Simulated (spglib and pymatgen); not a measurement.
Space group R-3m, hexagonal axes (No. 166); a = b = 3.6497 Å, c = 26.7072 Å, α = β = 90.00°, γ = 120.00°

| atom | site | symmetry | x | y | z |
|---|---|---|---|---|---|
| Gd | 3a | -3m | 0.0000 | 0.0000 | 0.0000 |
| Gd | 6c | 3m | 0.0000 | 0.0000 | 0.2229 |

Problem. List the spots of the zero-order Laue zone for the beam along [101].

Solution. one of each Friedel pair, out to 0.95 1/Å (kinematic intensities, thin crystal, no double diffraction; above 0.5 % of the strongest):

| hkl | g (1/Å) | d (Å) | I (%) |
|---|---|---|---|
| 1 -1 -1 | 0.319 | 3.139 | 100 |
| 2 -2 -2 | 0.637 | 1.569 | 14 |
| 1 2 -1 | 0.838 | 1.193 | 17 |
| 2 1 -2 | 0.840 | 1.190 | 7.5 |
| 030 | 0.949 | 1.054 | 64 |

The structure is the DFT-relaxed one (GGA, GGA+U or r2SCAN) of Materials Project entry mp-570087. (spglib and pymatgen; tolerance 0.01 Å.)
